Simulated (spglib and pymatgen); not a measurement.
An unreduced description of a crystal follows.

```cif
data_H12In4O12
_chemical_formula_sum 'H12 In4 O12'
_space_group_name_H-M_alt 'P 1'
_space_group_IT_number 1
_cell_length_a 11.29862
_cell_length_b 13.24435
_cell_length_c 6.91043
_cell_angle_alpha 58.549
_cell_angle_beta 144.836
_cell_angle_gamma 90.000
loop_
_space_group_symop_operation_xyz
  'x, y, z'
loop_
_atom_site_label
_atom_site_type_symbol
_atom_site_fract_x
_atom_site_fract_y
_atom_site_fract_z
_atom_site_occupancy
H1 H 0.63260 0.62924 0.46755 1
H2 H 0.71789 0.03857 0.32657 1
H3 H 0.76123 0.30944 0.05570 1
H4 H 0.46415 0.52635 0.67970 1
H5 H 0.08355 0.80406 0.29273 1
H6 H 0.63897 0.90058 0.30547 1
H7 H 0.03210 0.99523 0.36991 1
H8 H 0.08992 0.07540 0.13065 1
H9 H 0.96129 0.39520 0.54250 1
H10 H 0.25837 0.17829 0.91850 1
H11 H 0.00463 0.66607 0.27163 1
H12 H 0.69042 0.70941 0.22829 1
In1 In 0.86126 0.85232 0.29910 1
In2 In 0.36126 0.85232 0.29910 1
In3 In 0.86126 0.35232 0.79910 1
In4 In 0.36126 0.35232 0.79910 1
O1 O 0.36979 0.18382 0.14988 1
O2 O 0.87633 0.67030 0.00946 1
O3 O 0.84748 0.19235 0.77679 1
O4 O 0.84619 0.03434 0.58874 1
O5 O 0.70758 0.51927 0.16049 1
O6 O 0.20351 0.67857 0.65513 1
O7 O 0.35273 0.52082 0.44832 1
O8 O 0.51901 0.02607 0.94307 1
O9 O 0.16597 0.86559 0.75749 1
O10 O 0.87504 0.51229 0.82141 1
O11 O 0.01494 0.18537 0.43771 1
O12 O 0.55655 0.83905 0.84071 1
```

Task: Determine the space group and list the independent atoms.

Result: Trigonal, point group -3, Pearson symbol hR28; the primitive cell holds 28 atoms. Sites, in one of the equivalent choices of origin:

Space group R-3, hexagonal axes (No. 148); a = b = 11.2986 Å, c = 6.8418 Å, α = β = 90.00°, γ = 120.00°

```json
[
 {"atom": "In", "site": "9d", "symmetry": "-1", "x": "0.5000", "y": "0.5000", "z": "0.5000"},
 {"atom": "In", "site": "3b", "symmetry": "-3.", "x": "0.0000", "y": "0.0000", "z": "0.5000"},
 {"atom": "H", "site": "18f", "symmetry": "1", "x": "0.0920", "y": "0.3589", "z": "0.1849"},
 {"atom": "H", "site": "18f", "symmetry": "1", "x": "0.1192", "y": "0.1950", "z": "0.2379"},
 {"atom": "O", "site": "18f", "symmetry": "1", "x": "0.0541", "y": "0.2744", "z": "0.1059"},
 {"atom": "O", "site": "18f", "symmetry": "1", "x": "0.1628", "y": "0.1569", "z": "0.3239"}
]
```

Structure: Materials Project mp-626412, relaxed with DFT. Worked out with spglib and pymatgen to 0.01 Å.
